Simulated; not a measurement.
# Se on Cu(111): change of the work function

Aim: the work function of Cu(111) at several coverages of Se (fcc site), and the dipole that each adsorbate carries.

Method: plane-wave DFT, PBE, built-in PAW.

Report form: the programs' logs are mostly left out.

## Step 1: Set-up

The cell holds 4 atoms: 4 Cu. Cell: a = 2.553 Å, b = 2.553 Å, c = 24.253 Å, α = 90.0°, β = 90.0°, γ = 60.0°. Vacuum lies along c.

## Step 2: The clean slab

The bare slab comes first, as the zero from which every change is counted. The two lowest layers are held at bulk places and the upper ones relax. The dipole correction removes the false field that a one-sided slab makes across the periodic vacuum, so each face gets a flat vacuum level of its own.

Input file input.yaml:

```yaml
crystal:
  lattice:
    - [2.5526554801, 0.0, 0.0]
    - [1.27632774, 2.2106644929, 0.0]
    - [0.0, 0.0, 24.2527034153]
  atoms:
    - { symbol: Cu, position: [0.0, 0.0, 0.3710926508] }
    - { symbol: Cu, position: [0.3333333333, 0.3333333333, 0.4570308836] }
    - { symbol: Cu, position: [0.6666666667, 0.6666666667, 0.5429691164] }
    - { symbol: Cu, position: [0.0, 0.0, 0.6289073492] }
kpoints:
  mp_grid: { grid: [12, 12, 1] }
hamiltonian:
  xc: pbe
scf:
  occupations: { method: fermi_dirac, width: 0.1 }
  convergence: { dr2_threshold: 1.0e-08 }
efield:
  axis: 3
  dipole_correction: true
  ramp_position: 0.97
  ramp_width: 0.06
relax:
  f_tol: 0.02
  max_steps: 60
  constraints: [{ sites: [0, 1] }]
output:
  write_potential: true
  write_density: true
  volumetric_format: npy
```

Run with:

```console
dft run input.yaml --threads 4 --pin off --max-ram 6144MiB --backend cpu --events-out ev --progress --plain --runs-dir out
```

Elapsed: 2.5 s, on 4 threads of INTEL XEON PLATINUM 8581C at 2.10GHz (Emerald Rapids), shared host; peak memory 0.53 GiB; 8.9 s of CPU time.

No atom moved by 0.005 Å in the relaxation.

Numbers from this step:

```
energy at zero smearing   : -26499.7681 eV
work function, upper face : 4.786 eV
dipole along the normal   : -1.40e-6 e·Å
```

Running mean over 2.084 Å of the planar mean; the ramp of the sawtooth is left out. The electron's electrostatic potential energy less the Fermi level by z:

| z (Å) | electron's electrostatic potential energy less the Fermi level (eV) |
| --- | --- |
| 3 | 4.79 |
| 4 | 4.79 |
| 5 | 4.78 |
| 6 | 4.73 |
| 7 | 4.11 |
| 8 | -2.75 |
| 9 | -8.54 |
| 10 | -8.78 |
| 11 | -8.83 |
| 12 | -8.81 |
| 13 | -8.82 |
| 14 | -8.79 |
| 15 | -8.69 |
| 16 | -5.25 |
| 17 | 3.41 |
| 18 | 4.68 |
| 19 | 4.78 |
| 20 | 4.79 |
| 21 | 4.79 |

The work function of the upper face is 4.79 eV.

## Step 3: Adsorbate added, k-mesh 6×6×1, coverage 0.25 ML

System of this step: Se/Cu(111). The cell holds 17 atoms: 16 Cu and 1 Se. Its edges and angles: a = 5.105 Å, b = 5.105 Å, c = 26.389 Å, α = 90.0°, β = 90.0°, γ = 60.0°. Vacuum lies along c.

The clean slab as it ended is repeated in the plane and the adsorbate is set on one face; the cell's size fixes the coverage, and the k-mesh shrinks with it to keep the sampling density about even. Adsorbate and upper layers relax, since the dipole depends on the height.

Input file input.yaml:

```yaml
crystal:
  lattice:
    - [5.1053109602, 1.0e-10, 0.0]
    - [2.5526554801, 4.4213289858, 0.0]
    - [0.0, 0.0, 26.3893181906]
  atoms:
    - { symbol: Cu, position: [0.0, 0.0, 0.3410470833] }
    - { symbol: Cu, position: [0.1666666667, 0.1666666667, 0.4200273153] }
    - { symbol: Cu, position: [0.3333333333, 0.3333333333, 0.4990075473] }
    - { symbol: Cu, position: [0.0, 0.0, 0.5779877792] }
    - { symbol: Cu, position: [0.0, 0.5, 0.3410470833] }
    - { symbol: Cu, position: [0.1666666667, 0.6666666667, 0.4200273153] }
    - { symbol: Cu, position: [0.3333333333, 0.8333333333, 0.4990075473] }
    - { symbol: Cu, position: [0.0, 0.5, 0.5779877792] }
    - { symbol: Cu, position: [0.5, 0.0, 0.3410470833] }
    - { symbol: Cu, position: [0.6666666667, 0.1666666667, 0.4200273153] }
    - { symbol: Cu, position: [0.8333333333, 0.3333333333, 0.4990075473] }
    - { symbol: Cu, position: [0.5, 0.0, 0.5779877792] }
    - { symbol: Cu, position: [0.5, 0.5, 0.3410470833] }
    - { symbol: Cu, position: [0.6666666667, 0.6666666667, 0.4200273153] }
    - { symbol: Cu, position: [0.8333333333, 0.8333333333, 0.4990075473] }
    - { symbol: Cu, position: [0.5, 0.5, 0.5779877792] }
    - { symbol: Se, position: [0.1666666667, 0.1666666667, 0.6589529167] }
kpoints:
  mp_grid: { grid: [6, 6, 1] }
hamiltonian:
  xc: pbe
scf:
  occupations: { method: fermi_dirac, width: 0.1 }
  convergence: { dr2_threshold: 1.0e-08 }
efield:
  axis: 3
  dipole_correction: true
  ramp_position: 0.97
  ramp_width: 0.06
relax:
  f_tol: 0.02
  max_steps: 60
  constraints: [{ sites: [0, 1, 4, 5, 8, 9, 12, 13] }]
output:
  dos: { projected: true, e_range: [-8, 4] }
  write_potential: true
  write_density: true
  volumetric_format: npy
  elf: true
```

The job ended after 71 s (4 threads; peak memory 2.9 GiB; 4.6 min of CPU time).

Relaxation path:

| step | energy less that of the first step (eV) | largest force component (eV/Å) |
| --- | --- | --- |
| 1 | 0.0000 | 2.3423 |
| 2 | -0.3762 | 0.9890 |
| 3 | -0.4406 | 0.2498 |
| 4 | -0.4473 | 0.0331 |
| 5 | -0.4476 | 0.0135 |

The run keeps the 6 symmetry operations that it works with, so distortions that break them were not tested.

The atoms that moved most (Å):

| atom | dx | dy | dz | length |
| --- | --- | --- | --- | --- |
| Se17 | 0.000 | 0.000 | -0.315 | 0.315 |
| Cu4 | -0.032 | -0.018 | 0.021 | 0.042 |
| Cu12 | 0.032 | -0.018 | 0.021 | 0.042 |
| Cu8 | 0.000 | 0.037 | 0.021 | 0.042 |
| Cu15 | 0.000 | 0.000 | 0.037 | 0.037 |

Final coordinates:

```cif
data_structure
_symmetry_space_group_name_H-M 'P 1'
_symmetry_Int_Tables_number 1
_cell_length_a 5.1053
_cell_length_b 5.1053
_cell_length_c 26.3893
_cell_angle_alpha 90.000
_cell_angle_beta 90.000
_cell_angle_gamma 60.000
_cell_volume 595.67
loop_
_atom_site_label
_atom_site_type_symbol
_atom_site_fract_x
_atom_site_fract_y
_atom_site_fract_z
_atom_site_occupancy
Cu1 Cu 0.00000 0.00000 0.34105 1
Cu2 Cu 0.16667 0.16667 0.42003 1
Cu3 Cu 0.33359 0.33359 0.49891 1
Cu4 Cu 0.99587 0.99587 0.57879 1
Cu5 Cu 0.00000 0.50000 0.34105 1
Cu6 Cu 0.16667 0.66667 0.42003 1
Cu7 Cu 0.33359 0.83281 0.49891 1
Cu8 Cu 0.99587 0.50827 0.57879 1
Cu9 Cu 0.50000 0.00000 0.34105 1
Cu10 Cu 0.66667 0.16667 0.42003 1
Cu11 Cu 0.83281 0.33359 0.49891 1
Cu12 Cu 0.50827 0.99587 0.57879 1
Cu13 Cu 0.50000 0.50000 0.34105 1
Cu14 Cu 0.66667 0.66667 0.42003 1
Cu15 Cu 0.83333 0.83333 0.50039 1
Cu16 Cu 0.50000 0.50000 0.57785 1
Se17 Se 0.16667 0.16667 0.64703 1
```

This step gave:

```yaml
energy_at_zero_smearing: -111469.4111 eV
work_function_upper_face: 5.163 eV
work_function_lower_face: 4.817 eV
dipole_along_the_normal: -0.04319 e·Å
step_between_the_vacuum_levels: 0.3463 eV
```

Running mean over 2.084 Å of the planar mean; the ramp of the sawtooth is left out. Table of electron's electrostatic potential energy less the Fermi level by z:

| z (Å) | electron's electrostatic potential energy less the Fermi level (eV) |
| --- | --- |
| 4 | 4.82 |
| 5 | 4.81 |
| 6 | 4.76 |
| 7 | 4.13 |
| 8 | -2.71 |
| 9 | -8.50 |
| 10 | -8.75 |
| 11 | -8.82 |
| 12 | -8.73 |
| 13 | -8.77 |
| 14 | -8.72 |
| 15 | -8.84 |
| 16 | -6.73 |
| 17 | 0.840 |
| 18 | 3.25 |
| 19 | 4.90 |
| 20 | 5.15 |
| 21 | 5.16 |
| 22 | 5.16 |
| 23 | 5.16 |

The density of states has structure finer than the step of the table below, so its rows give means over 0.5 eV, whole bins alone (the curve runs from -8 to 1.98 eV). Peaks (eV: height): -3.19: 80.7, -2.89: 85.0, -2.74: 103, -2.59: 88.9, -2.08: 89.7, -1.92: 80.0, -1.68: 99.7.

Table of density of states by energy, zero at the Fermi level; means over each step:

| energy (eV) | density of states (states/eV a cell) |
| --- | --- |
| -7.5 | 2.05 |
| -7.0 | 2.05 |
| -6.5 | 2.71 |
| -6.0 | 2.74 |
| -5.5 | 5.93 |
| -5.0 | 10.2 |
| -4.5 | 17.7 |
| -4.0 | 32.9 |
| -3.5 | 40.6 |
| -3.0 | 60.0 |
| -2.5 | 55.7 |
| -2.0 | 61.6 |
| -1.5 | 48.0 |
| -1.0 | 10.8 |
| -0.5 | 7.00 |
| 0.0 | 6.18 |
| 0.5 | 4.67 |
| 1.0 | 4.61 |
| 1.5 | 5.29 |

Projected DOS per atom over height of the atomic layer and energy from the Fermi level. Layers: Cu4 Cu4 Cu4 Cu4 Se from below.

Ten even steps from '_' (0.02 states/eV) to '@' (4.93 states/eV), each cell a mean:
```
__________
__________
__________
__________
________..
________..
______..--
++====--..
@@######__
##++**##..
@@##**##..
==++****..
--==--++::
::====::..
..::::::..
__....____
__________
__________
__________
__________
__________
__________
```
Columns: height of the atomic layer (Å) from 9 to 17.1 (not evenly spaced); rows upwards: energy from the Fermi level (eV) from -7.96 to 1.95.

Electrostatic potential energy in the ca plane at fractional y = 0.167, with atoms of Cu and Se within 0.2 Å of it. With pseudopotentials it is smooth inside the atoms' cores, unlike the true potential.

Ten even steps from '0' (-37 eV) to '9' (8 eV), each cell a mean:
```
86446898888985358875468888899999999999999999
87447888788885458875468999999999999999999999
98778885236887678987789999999999999999999999
99888860002888889998889999999999999999999999
99999840001799999999899999999999999999999999
99888861003888889998889999999999999999999999
98668886347887678886678999999999999999999999
86446898888985358874368999999999999999999999
87447888788885458875468877899999999999999999
98778885236887678987788544579999999999999999
99889860002888889998886466558999999999999999
99999840001799999999886467648999999999999999
99888861003888889998887456558999999999999999
98668886347887678987678644589999999999999999
```
Columns run along c (16.0 Å, from fractional 0.31 to 0.92 of the cell; values clipped at the 3rd and 97th percentile), rows up along a (5.1 Å). Atoms in or near the plane, at fractional coordinates: Cu at (0.42, 0.17), Cu at (0.42, 0.67), Se at (0.65, 0.17).

ELF in the ca plane at fractional y = 0.167, with atoms of Cu and Se within 0.2 Å of it. It is the smooth field of the valence electrons, not physical close to the nuclei.

Ten even steps from '0' (0.00) to '9' (0.85), each cell a mean:
```
12221222222222222222212688886420000000000000
12221222222222222222222356653210000000000000
22222222222222222222222222211000000000000000
33223223652232222222222110000000000000000000
33333224972233322223332100000000000000000000
22222223542222222222222110000000000000000000
22222222222222212222222222221000000000000000
12221222222222222222222356764210000000000000
12221222222222222222213688987521000000000000
22222222222222222221125888999631000000000000
22223223652232222222246755899742000000000000
33333224972233332222247632799852000000000000
22222223542232222222236765899741000000000000
22222222222222212221125889998631000000000000
```
Columns run along c (16.0 Å, from fractional 0.31 to 0.92 of the cell), rows up along a (5.1 Å). Atoms in or near the plane, at fractional coordinates: Cu at (0.42, 0.17), Cu at (0.42, 0.67), Se at (0.65, 0.17).

Valence density in the ca plane at fractional y = 0.167, with atoms of Cu and Se within 0.2 Å of it. It is the smooth field of the valence electrons, not physical close to the nuclei.

Values in e/Å³, 8 rows by 16 columns, each cell a mean:
```
 1  1  0  0  0  1  0  1  0  0  0  0  0  0  0  0
 0  0  1  4  0  0  0  0  0  0  0  0  0  0  0  0
 0  0  6 23  0  0  0  0  0  0  0  0  0  0  0  0
 0  0  1  4  0  0  0  0  0  0  0  0  0  0  0  0
 1  1  0  0  0  1  0  1  0  0  0  0  0  0  0  0
 0  0  1  4  0  0  0  0  1  3  0  0  0  0  0  0
 0  0  6 23  0  0  0  0  5 15  0  0  0  0  0  0
 0  0  1  4  0  0  0  0  1  3  0  0  0  0  0  0
```
Columns run along c (16.0 Å, from fractional 0.31 to 0.92 of the cell), rows up along a (5.1 Å). Atoms in or near the plane, at fractional coordinates: Cu at (0.42, 0.17), Cu at (0.42, 0.67), Se at (0.65, 0.17).

The relaxation took 5 steps and lowered the energy by 0.45 eV; the largest force on the free atoms ends at 0.013 eV/Å.

By hand: a sheet of dipoles makes a step −p/(ε₀A) in the electron's potential. With e/ε₀ = 180.95 V·Å, p = -0.04319 e·Å and A = 22.57 Å², that is −180.95 × (-0.04319) / 22.57 = +0.346 eV, and the two vacuum levels of the run differ by +0.346 eV.

The covered face has 5.16 eV, +0.38 eV against the clean one; the bare back face has moved by +0.03 eV, a measure of how thin the slab is.

## Step 4: Adsorbate added, k-mesh 12×12×1, coverage 1 ML

System of this step: Se/Cu(111). The cell holds 5 atoms: 4 Cu and 1 Se. Its edges and angles: a = 2.553 Å, b = 2.553 Å, c = 26.389 Å, α = 90.0°, β = 90.0°, γ = 60.0°. Vacuum lies along c.

Another coverage, to see how the dipoles act on each other as their distance changes.

input.yaml, the sections that differ from step 3:

```yaml
crystal:
  lattice:
    - [2.5526554801, 0.0, 0.0]
    - [1.27632774, 2.2106644929, 0.0]
    - [0.0, 0.0, 26.3893181906]
  atoms:
    - { symbol: Cu, position: [0.0, 0.0, 0.3410470833] }
    - { symbol: Cu, position: [0.3333333333, 0.3333333333, 0.4200273153] }
    - { symbol: Cu, position: [0.6666666667, 0.6666666667, 0.4990075473] }
    - { symbol: Cu, position: [0.0, 0.0, 0.5779877792] }
    - { symbol: Se, position: [0.3333333333, 0.3333333333, 0.6589529167] }
kpoints:
  mp_grid: { grid: [12, 12, 1] }
relax:
  f_tol: 0.02
  max_steps: 60
  constraints: [{ sites: [0, 1] }]
output:
  write_potential: true
  write_density: true
  volumetric_format: npy
# hamiltonian, scf, efield: as in step 3
```

The job ended after 14 s (4 threads; peak memory 0.61 GiB; 53 s of CPU time).

The steps of the relaxation:

| step | energy less that of the first step (eV) | largest force component (eV/Å) |
| --- | --- | --- |
| 1 | 0.0000 | 0.8323 |
| 2 | -0.0684 | 0.5104 |
| 3 | -0.1259 | 0.3154 |
| 4 | -0.1455 | 0.0412 |
| 5 | -0.1456 | 0.0009 |

The run keeps the 6 symmetry operations that it works with, so distortions that break them were not tested.

The atoms that moved most (Å):

| atom | dx | dy | dz | length |
| --- | --- | --- | --- | --- |
| Se5 | 0.000 | 0.000 | 0.470 | 0.470 |
| Cu4 | 0.000 | 0.000 | -0.008 | 0.008 |

The relaxed structure:

```
Cu Se
1.0
     2.55266    0.00000    0.00000
     1.27633    2.21066    0.00000
     0.00000    0.00000   26.38932
Cu Se
4 1
Direct
  0.00000 0.00000 0.34105
  0.33333 0.33333 0.42003
  0.66667 0.66667 0.49905
  0.00000 0.00000 0.57770
  0.33333 0.33333 0.67678
```

This step gave:

```yaml
energy_at_zero_smearing: -31968.0517 eV
work_function_upper_face: 4.435 eV
work_function_lower_face: 4.847 eV
dipole_along_the_normal: 0.01284 e·Å
step_between_the_vacuum_levels: -0.4117 eV
```

Running mean over 2.084 Å of the planar mean; the ramp of the sawtooth is left out. The electron's electrostatic potential energy less the Fermi level by z:

| z (Å) | electron's electrostatic potential energy less the Fermi level (eV) |
| --- | --- |
| 3.5 | 4.85 |
| 4.0 | 4.85 |
| 4.5 | 4.85 |
| 5.0 | 4.84 |
| 5.5 | 4.83 |
| 6.0 | 4.80 |
| 6.5 | 4.66 |
| 7.0 | 4.17 |
| 7.5 | 2.08 |
| 8.0 | -2.67 |
| 8.5 | -7.05 |
| 9.0 | -8.46 |
| 9.5 | -8.67 |
| 10.0 | -8.72 |
| 10.5 | -8.76 |
| 11.0 | -8.78 |
| 11.5 | -8.76 |
| 12.0 | -8.74 |
| 12.5 | -8.75 |
| 13.0 | -8.77 |
| 13.5 | -8.79 |
| 14.0 | -8.83 |
| 14.5 | -8.84 |
| 15.0 | -8.83 |
| 15.5 | -8.51 |
| 16.0 | -6.61 |
| 16.5 | -4.71 |
| 17.0 | -5.04 |
| 17.5 | -7.40 |
| 18.0 | -7.96 |
| 18.5 | -5.45 |
| 19.0 | -1.63 |
| 19.5 | 2.02 |
| 20.0 | 3.89 |
| 20.5 | 4.32 |
| 21.0 | 4.41 |
| 21.5 | 4.43 |
| 22.0 | 4.43 |
| 22.5 | 4.43 |
| 23.0 | 4.43 |

The relaxation took 5 steps and lowered the energy by 0.15 eV; the largest force on the free atoms ends at 9.1e-4 eV/Å.

The covered face has 4.44 eV, -0.35 eV against the clean one; the bare back face has moved by +0.06 eV, a measure of how thin the slab is.

## Step 5: Work function against coverage

This step: plane-wave DFT, PBE, built-in PAW; work function against coverage.

The runs are now put side by side.

This step gave:

```yaml
work_function_of_the_clean_face: 4.786 eV
largest_change_of_the_work_function: 0.3775 eV
```

Work function of the covered face against coverage:

| coverage (adsorbates/nm²) | work function of the covered face (eV) |
| --- | --- |
| 0.00 | 4.79 |
| 4.43 | 5.16 |
| 17.72 | 4.44 |

The dipole per adsorbate comes from the change of the cell's dipole. Coverage, by row:

| coverage (1/nm²) | coverage (ML) | work function (eV) | change (eV) | dipole per adsorbate, positive end outwards (debye) | mean height of the added atoms over the highest substrate atom (Å) |
| --- | --- | --- | --- | --- | --- |
| 4.43 | 0.25 | 5.163 | 0.3775 | -0.207 | 1.801 |
| 17.72 | 1 | 4.435 | -0.3508 | 0.062 | 2.615 |

## Step 6: Outcome

| Quantity | Value |
| --- | --- |
| work function of the clean face | 4.79 eV |
| work function at 0.25 ML | 5.16 eV |
| work function at 1 ML | 4.44 eV |
| dipole per adsorbate at 0.25 ML, positive end outwards | -0.21 D |

What this shows: Se raises the work function of Cu(111) at the lowest coverage, by 0.38 eV: the adsorbate layer has its negative end outwards. The change reverses its sign between the lowest and the highest coverage, while the adsorbate's height goes from 1.8 to 2.6 Å. At the highest coverage the adsorbates are pressed to about 2.6 Å, closer than unbonded atoms of this kind usually come, so a real layer may not reach it. The slab has 4 layers, at the tabulated experimental lattice constant, one starting site was run, and quantum-size effects of a slab this thin can reach one or two tenths of an eV.

[Logs are printed without paths, hosts, clocks, repeated set-up lines and the standing remarks that a program may print on its own settings, such as how far it seeks lower states.]

[Hosts, paths, dates, database ids (printed as entryN), source tags and the programs' standing remarks are cut or masked in the printed files.]

[Maps of the electrostatic potential energy from the program leave out the sawtooth potential of an applied field or a dipole correction, so their vacuum need not be flat; planar profiles and work functions include it.]
